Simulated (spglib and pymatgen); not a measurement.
# CrAgO$_{2}$: a form to analyse

Space group R-3m, hexagonal axes (No. 166); a = b = 2.9928 Å, c = 18.5587 Å, α = β = 90.00°, γ = 120.00°

```json
[
 {"atom": "Cr", "site": "3b", "symmetry": "-3m", "x": "0.0000", "y": "0.0000", "z": "0.5000"},
 {"atom": "Ag", "site": "3a", "symmetry": "-3m", "x": "0.0000", "y": "0.0000", "z": "0.0000"},
 {"atom": "O", "site": "6c", "symmetry": "3m", "x": "0.0000", "y": "0.0000", "z": "0.1131"}
]
```

Q: With the formal charges Cr +3, Ag +1, O -2, give the electrostatic site potentials and the Ewald energy per formula unit.

A: Ewald energy -105.92 eV per CrAgO2 (-10220 kJ/mol). Potentials: Cr (3b) -35.49 V, Ag (3a) -10.47 V, O (6c) 23.73 V (zero of potential: the cell average). This is the point-charge term alone, without repulsion, polarisation or covalency.

The structure is the DFT-relaxed one (GGA, GGA+U or r2SCAN) of Materials Project entry mp-19378. By spglib and pymatgen, symprec 0.01 Å.
